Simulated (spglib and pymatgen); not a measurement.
Space group F-43m (No. 216); a = b = c = 8.019 Å, α = β = γ = 90.00°

| atom | site | symmetry | x | y | z |
|---|---|---|---|---|---|
| La | 4a | -43m | 0.0000 | 0.0000 | 0.0000 |
| Gd | 4d | -43m | 0.7500 | 0.7500 | 0.7500 |
| Al | 16e | .3m | 0.3751 | 0.3751 | 0.3751 |

Task: Describe the stacking of atomic layers parallel to (111) and the surface mesh of an ideal cut.

Result: Surface mesh 5.671 Å × 5.671 Å, angle 120.0°, area 27.85 Å². The stacking repeats (up to a lateral shift) every 4.630 Å. Layers (atoms within 0.1 Å grouped), per mesh:

| layer | height (Å) | atoms | gap to next (Å) |
|---|---|---|---|
| 1 | 0.00 | La | 0.58 |
| 2 | 0.58 | Al | 0.58 |
| 3 | 1.16 | Gd | 1.74 |
| 4 | 2.89 | Al3 | 1.74 |

The structure is the DFT-relaxed one (GGA, GGA+U or r2SCAN) of Materials Project entry mp-1223045. (spglib and pymatgen; tolerance 0.01 Å.)
